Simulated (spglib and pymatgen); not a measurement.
```
CELL_PARAMETERS angstrom
     10.18991     0.00000     0.00000
     -5.09496     8.82472     0.00000
      0.00000     0.00000     5.75705
ATOMIC_POSITIONS crystal
  Sm 0.35996 0.23339 0.74357
  Sm 0.12657 0.35996 0.24357
  Sm 0.76661 0.12657 0.74357
  Sm 0.64004 0.76661 0.24357
  Sm 0.87343 0.64004 0.74357
  Sm 0.23339 0.87343 0.24357
  Si 0.66667 0.33333 0.15623
  Si 0.33333 0.66667 0.65623
  Ag 0.00000 0.00000 0.83927
  Ag 0.00000 0.00000 0.33927
  S  0.66667 0.33333 0.52405
  S  0.33333 0.66667 0.02405
  S  0.52433 0.11252 0.00826
  S  0.41181 0.52433 0.50826
  S  0.88748 0.41181 0.00826
  S  0.47567 0.88748 0.50826
  S  0.58819 0.47567 0.00826
  S  0.11252 0.58819 0.50826
  S  0.27132 0.17488 0.26701
  S  0.09644 0.27132 0.76701
  S  0.82512 0.09644 0.26701
  S  0.72868 0.82512 0.76701
  S  0.90356 0.72868 0.26701
  S  0.17488 0.90356 0.76701
```

Give it as an XYZ file.


```xyz
24
Lattice="10.1899 0.0000 0.0000 -5.0950 8.8247 0.0000 0.0000 0.0000 5.7570" Properties=species:S:1:pos:R:3 pbc="T T T"
Sm     2.4789     2.0596     4.2808
Sm    -0.5442     3.1766     1.4022
Sm     7.1668     1.1169     4.2808
Sm     2.6161     6.7651     1.4022
Sm     5.6392     5.6482     4.2808
Sm    -2.0719     7.7078     1.4022
Si     5.0950     2.9416     0.8994
Si     0.0000     5.8831     3.7779
Ag     0.0000     0.0000     4.8317
Ag     0.0000     0.0000     1.9532
S      5.0950     2.9416     3.0170
S      0.0000     5.8831     0.1385
S      4.7696     0.9930     0.0476
S      1.5249     4.6271     2.9261
S      6.9452     3.6341     0.0476
S      0.3254     7.8318     2.9261
S      3.5701     4.1976     0.0476
S     -1.8502     5.1906     2.9261
S      1.8737     1.5433     1.5372
S     -0.3997     2.3943     4.4157
S      7.9165     0.8511     1.5372
S      3.2212     7.2814     4.4157
S      5.4946     6.4304     1.5372
S     -2.8216     7.9737     4.4157
```

The structure is the DFT-relaxed one (GGA, GGA+U or r2SCAN) of Materials Project entry mp-863032. By spglib and pymatgen, symprec 0.01 Å.
